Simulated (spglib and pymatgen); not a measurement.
## Mn$_{20}$(MoC$_{2}$)$_{3}$ structure problem

The cell below is in an arbitrary setting: basis, origin, orientation and order of atoms are not standard.

```xyz
29
Lattice="-6.8758 -4.9380 -9.7292 -11.5570 -4.0921 -4.0012 -2.5412 0.4576 -6.9837" Properties=species:S:1:pos:R:3 pbc="T T T"
C    -15.3654    -4.7479   -12.8529
C    -14.2102    -4.9559    -9.6784
C     -7.1769    -2.8550    -3.8009
C     -8.5630    -2.6054    -7.6101
C    -16.1806    -7.4085   -10.9264
C    -12.0824    -5.3404   -12.2821
Mn    -3.3582    -1.1540    -1.9237
Mn    -8.7585    -4.2554   -10.7183
Mn    -5.6068    -2.7206    -5.1773
Mn    -8.0654    -2.2768    -5.6047
Mn    -8.0768    -2.0079    -9.5521
Mn    -4.2946    -1.2534    -6.9098
Mn   -13.7547    -4.2873   -11.6046
Mn    -4.2232    -0.9983    -4.3009
Mn   -11.2171    -3.8117   -11.1457
Mn    -6.4719    -2.5648    -7.5545
Mn   -12.4920    -5.9518   -10.3268
Mn   -11.8463    -3.6974    -6.9401
Mn   -15.7710    -6.7971   -12.8817
Mn    -7.9474    -4.4015    -8.4891
Mn   -10.1737    -3.0660    -8.8584
Mn    -9.5409    -4.1135    -6.5393
Mn   -13.3218    -5.5341    -7.8746
Mn   -12.7113    -3.5416    -9.3173
Mn   -17.1301    -6.5524   -16.6169
Mn   -13.6741    -5.7390   -13.5754
Mo   -10.6069    -5.4659    -8.8581
Mo    -6.0990    -3.1910   -10.3493
Mo    -9.6236    -4.0996   -13.0955
```

Find the space group, the conventional cell and the occupied Wyckoff positions.

Cubic, point group m-3m, Pearson symbol cF116; the primitive cell holds 29 atoms. Sites, in one of the equivalent choices of origin:

Space group Fm-3m (No. 225); a = 10.530 Å, b = 10.530 Å, c = 10.530 Å, α = 90.00°, β = 90.00°, γ = 90.00°

| atom | site | symmetry | x | y | z |
|---|---|---|---|---|---|
| Mn | 32f | .3m | 0.3837 | 0.3837 | 0.3837 |
| Mn | 48h | m.m2 | 0.0000 | 0.1702 | 0.1702 |
| Mo | 4a | m-3m | 0.0000 | 0.0000 | 0.0000 |
| Mo | 8c | -43m | 0.2500 | 0.2500 | 0.2500 |
| C | 24e | 4m.m | 0.0000 | 0.0000 | 0.2727 |

Structure: Materials Project mp-1193216, relaxed with DFT. Analysis: spglib and pymatgen, 0.01 Å.
